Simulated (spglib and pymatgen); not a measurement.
A powder of Rb2NbCl6 is cubic.

Simulated powder pattern, Cu Kα, λ = 1.54184 Å (kinematic, ideal powder, no thermal factors, no anomalous dispersion; the 18 strongest lines at most, above 1 %, up to 2θ = 90°):

```
2θ (°)  I/Imax (%)
------  ----------
15.21           57
24.97           84
29.37           24
30.71           75
35.60          100
38.92          7.8
43.98           38
46.80           13
51.24           64
53.77           12
57.82           18
60.93           25
63.95           21
69.77           20
75.39          9.7
80.86          9.6
83.57           10
86.26           28
```

**Question.** Index the lines and give the lattice centring and cell parameters.

**Answer.** With 1/d² = (h² + k² + l²)/a², the values of sin²θ stand in the ratios 3 : 8 : 11 : 12 : 16 : 19 : 24 : 27 : 32 : 35 : 40 : 44 : 48 : 56 : 64 : 72 : 76 : 80. Centring F, a = 10.0863 Å, b = 10.0863 Å, c = 10.0863 Å, α = 90.00°, β = 90.00°, γ = 90.00°. Lines: 15.21° (111), 24.97° (220), 29.37° (311), 30.71° (222), 35.60° (400), 38.92° (331), 43.98° (422), 46.80° (511)+(333), 51.24° (440), 53.77° (531), 57.82° (620), 60.93° (622), 63.95° (444), 69.77° (642), 75.39° (800), 80.86° (822)+(660), 83.57° (662), 86.26° (840). The structure behind the pattern has space group Fm-3m (No. 225); the lines alone need not fix it.

Structure: Materials Project mp-571513, relaxed with DFT. Analysis: spglib and pymatgen, 0.01 Å.
